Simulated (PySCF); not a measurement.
Gas-phase reaction: SnI2 + 2 HBr ⇌ SnH2 + 2 IBr

Computed with PySCF and rigid-rotor harmonic-oscillator thermochemistry at 1 bar. † marks an energy on the PBE0/def2-TZVP geometry and frequencies; other levels use their own. MP2 and CCSD(T) freeze the core. All species are closed-shell singlets. I, Sn: scalar-relativistic def2 core potential, no spin-orbit coupling. Br: all electrons, no relativistic terms. SnH2: computed as isolated molecules; such fragments, hydroxides, amides, oligomers or adducts are transient or little studied in the gas. MP2 isn't extrapolated to the basis-set limit. CCSD(T) isn't extrapolated to the basis-set limit.

| level | ΔH°(298 K), kJ |
|---|---|
| CCSD(T)/def2-TZVPP† | 413 |
| MP2/def2-SVP† | 455 |
| MP2/def2-TZVPP† | ? |
| PBE/def2-SVP | ? |
| PBE/def2-TZVP† | 397 |
| PBE0/def2-QZVP† | 405 |
| ωB97X-V/def2-TZVP† | ? |

**Question.** What belongs in the gaps?

**Answer.** 
- MP2/def2-TZVPP†, ΔH°(298 K), kJ: 451
- PBE/def2-SVP, ΔH°(298 K), kJ: 416
- ωB97X-V/def2-TZVP†, ΔH°(298 K), kJ: 396
